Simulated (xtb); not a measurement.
C3H8O, singlet, at the geometry of the source list; GFN0-xTB (xtb 6.7.1).

The xtb input:
```
$ xtb mol.xyz --gfn 0 --chrg 0 --uhf 0 --json

# file mol.xyz
12

C     -1.07710000     0.68590000    -0.08530000
C     -0.00730000    -0.39510000    -0.24390000
C      1.37640000     0.13750000     0.10950000
O     -0.25900000    -1.49660000     0.61110000
H     -0.85500000     1.52940000    -0.73240000
H     -1.10320000     1.02880000     0.94600000
H     -2.05950000     0.29720000    -0.34890000
H     -0.00380000    -0.74310000    -1.29220000
H      1.38300000     0.47170000     1.14290000
H      2.11220000    -0.65280000    -0.00230000
H      1.63880000     0.96700000    -0.54030000
H     -1.14540000    -1.83010000     0.43590000
```

What the program printed (banner, timings and long lists left out):

```
   ID    Z sym.   atoms
    1    6 C      1-3
    2    8 O      4
    3    1 H      5-12

           -------------------------------------------------
          |                Calculation Setup                |
           -------------------------------------------------

           -------------------------------------------------
          |                 G F N 0 - x T B                 |
           -------------------------------------------------

          ...................................................
          :                      SETUP                      :
          :.................................................:
          :  # basis functions                  32          :
          :  # atomic orbitals                  32          :
          :  # shells                           24          :
          :  # electrons                        26          :
          :  electronic temp.          300.0000000     K    :
          :  accuracy                    1.0000000          :
          :  -> integral cutoff          0.2500000E+02      :
          :  -> integral neglect         0.1000000E-07      :
          ...................................................

         :::::::::::::::::::::::::::::::::::::::::::::::::::::
         ::                     SUMMARY                     ::
         :::::::::::::::::::::::::::::::::::::::::::::::::::::
         :: total energy             -14.065988121530 Eh    ::
         :: gradient norm              0.013935741133 Eh/a0 ::
         :: HOMO-LUMO gap              6.723116494514 eV    ::
         ::.................................................::
         :: H0 energy                -14.191393959344 Eh    ::
         :: repulsion energy           0.183145583154 Eh    ::
         :: electrostat energy        -0.042575617652 Eh    ::
         :: -> Gsolv                   0.000000000000 Eh    ::
         ::    -> Gsasa                0.000000000000 Eh    ::
         ::    -> Gshift               0.000000000000 Eh    ::
         :: dispersion energy         -0.002445294175 Eh    ::
         :: short-range corr.         -0.012718833513 Eh    ::
         :: add. restraining           0.000000000000 Eh    ::
         :: total charge              -0.000000000000 e     ::
         :::::::::::::::::::::::::::::::::::::::::::::::::::::

           -------------------------------------------------
          |                Property Printout                |
           -------------------------------------------------

    * Orbital Energies and Occupations

         #    Occupation            Energy/Eh            Energy/eV
      -------------------------------------------------------------
         1        2.0000           -0.6919358             -18.8285
         2        2.0000           -0.6337232             -17.2445
         3        2.0000           -0.6234394             -16.9647
         4        2.0000           -0.5944777             -16.1766
         5        2.0000           -0.5691125             -15.4863
         6        2.0000           -0.5474680             -14.8974
         7        2.0000           -0.5361748             -14.5901
         8        2.0000           -0.5215955             -14.1933
         9        2.0000           -0.5131762             -13.9642
        10        2.0000           -0.4984284             -13.5629
        11        2.0000           -0.4905153             -13.3476
        12        2.0000           -0.4601956             -12.5226
        13        2.0000           -0.4154544             -11.3051 (HOMO)
        14                         -0.1683844              -4.5820 (LUMO)
        15                         -0.1514955              -4.1224
        16                         -0.1440298              -3.9192
        17                         -0.1177439              -3.2040
        18                         -0.0967020              -2.6314
        19                         -0.0869379              -2.3657
        20                         -0.0770681              -2.0971
        21                         -0.0700613              -1.9065
        22                         -0.0220544              -0.6001
        23                          0.0431929               1.1753
        24                          0.0605595               1.6479
       ...                                ...                  ...
        32                          0.3974327              10.8147
      -------------------------------------------------------------
                  HL-Gap            0.2470700 Eh            6.7231 eV
             Fermi-level            0.0000000 Eh            0.0000 eV

     #   Z          covCN         q      C6AA      α(0)
     1   6 C        3.752    -0.460    34.572     8.485
     2   6 C        3.722     0.330    17.712     6.081
     3   6 C        3.754    -0.409    32.987     8.288
     4   8 O        1.656    -0.582    24.552     6.703
     5   1 H        0.925     0.126     1.562     1.955
     6   1 H        0.925     0.153     1.368     1.829
     7   1 H        0.925     0.129     1.546     1.944
     8   1 H        0.923     0.017     2.783     2.609
     9   1 H        0.925     0.151     1.386     1.841
    10   1 H        0.925     0.148     1.402     1.852
    11   1 H        0.925     0.112     1.676     2.024
    12   1 H        0.805     0.284     0.770     1.379

 Mol. C6AA /au·bohr⁶  :        935.648752
 Mol. C8AA /au·bohr⁸  :      20007.990268
 Mol. α(0) /au        :         44.990299

Wiberg/Mayer (AO) data.
largest (>0.10) Wiberg bond orders for each atom

 ---------------------------------------------------------------------------
     #   Z sym  total        # sym  WBO       # sym  WBO       # sym  WBO
 ---------------------------------------------------------------------------
     1   6 C    3.979 --     2 C    1.008     7 H    0.981     6 H    0.980
                             5 H    0.979
     2   6 C    3.956 --     3 C    1.015     1 C    1.008     4 O    0.982
                             8 H    0.972
     3   6 C    3.980 --     2 C    1.015    11 H    0.981    10 H    0.981
                             9 H    0.979
     4   8 O    2.048 --    12 H    0.983     2 C    0.982
     5   1 H    0.980 --     1 C    0.979
     6   1 H    0.986 --     1 C    0.980
     7   1 H    0.984 --     1 C    0.981
     8   1 H    0.990 --     2 C    0.972
     9   1 H    0.983 --     3 C    0.979
    10   1 H    0.985 --     3 C    0.981
    11   1 H    0.979 --     3 C    0.981
    12   1 H    0.985 --     4 O    0.983
 ---------------------------------------------------------------------------

Topologies differ in total number of bonds
Writing topology from bond orders to xtbtopo.mol

 dipole moment from electron density (au)
     X       Y       Z
  -0.4359   0.1880  -0.3734  total (Debye):    1.535

           -------------------------------------------------
          | TOTAL ENERGY              -14.065988121530 Eh   |
          | GRADIENT NORM               0.013935741133 Eh/α |
          | HOMO-LUMO GAP               6.723116494514 eV   |
           -------------------------------------------------

normal termination of xtb
```
